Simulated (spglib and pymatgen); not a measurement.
```yaml
crystal:
  lattice:
    - [0.00000, 4.30183, 4.30183]
    - [4.30183, 0.00000, 4.30183]
    - [4.30183, 4.30183, 0.00000]
  atoms:
    - { symbol: Rb, position: [0.25000, 0.25000, 0.25000] }
    - { symbol: Rb, position: [0.75000, 0.75000, 0.75000] }
    - { symbol: Co, position: [0.00000, 0.00000, 0.00000] }
    - { symbol: Ag, position: [0.50000, 0.50000, 0.50000] }
    - { symbol: F, position: [0.22035, 0.22035, 0.77965] }
    - { symbol: F, position: [0.77965, 0.77965, 0.22035] }
    - { symbol: F, position: [0.77965, 0.22035, 0.22035] }
    - { symbol: F, position: [0.22035, 0.77965, 0.77965] }
    - { symbol: F, position: [0.22035, 0.77965, 0.22035] }
    - { symbol: F, position: [0.77965, 0.22035, 0.77965] }
```

Q: Give the reciprocal lattice vectors (with 2π) and the volume of the Brillouin zone.

A: rows in 1/Å:
```
-0.7303   0.7303   0.7303
 0.7303  -0.7303   0.7303
 0.7303   0.7303  -0.7303
```

Zone volume 1.558 Å⁻³.

Q: Reduce the Γ-centred 7×7×7 Monkhorst–Pack mesh by symmetry and time reversal: how many points are left?

A: 20 of 343.

The structure is the DFT-relaxed one (GGA, GGA+U or r2SCAN) of Materials Project entry mp-1110611. By spglib and pymatgen, symprec 0.01 Å.
